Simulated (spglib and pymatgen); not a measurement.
# Ca(TiS$_{2}$)$_{8}$ in P-3m1

Space group P-3m1 (No. 164); a = 6.8486 Å, b = 6.8486 Å, c = 12.7872 Å, α = 90.00°, β = 90.00°, γ = 120.00°

```tsv
atom	site	symmetry	x	y	z
Ca	1a	-3m.	0.0000	0.0000	0.0000
Ti	6i	.m.	0.0042	0.5021	0.2701
Ti	2c	3m.	0.0000	0.0000	0.2749
S	6i	.m.	0.3330	0.1665	0.1575
S	6i	.m.	0.1673	0.3346	0.3802
S	2d	3m.	0.3333	0.6667	0.1573
S	2d	3m.	0.6667	0.3333	0.3766
```

Problem. Do the factor-group analysis of the Γ-point phonons.

Solution. Point group -3m, 25 atoms in the primitive cell, 75 modes. Γ = 9A1g + 3A2g + 12Eg + 3A1u + 10A2u + 13Eu. Acoustic: A2u + Eu. IR active: 9A2u + 12Eu. Raman active: 9A1g + 12Eg. Silent: 3A2g + 3A1u. (Labels as in phonopy's character tables, standard setting.)

Structure: Materials Project mp-1048589, relaxed with DFT. Analysis: spglib and pymatgen, 0.01 Å.
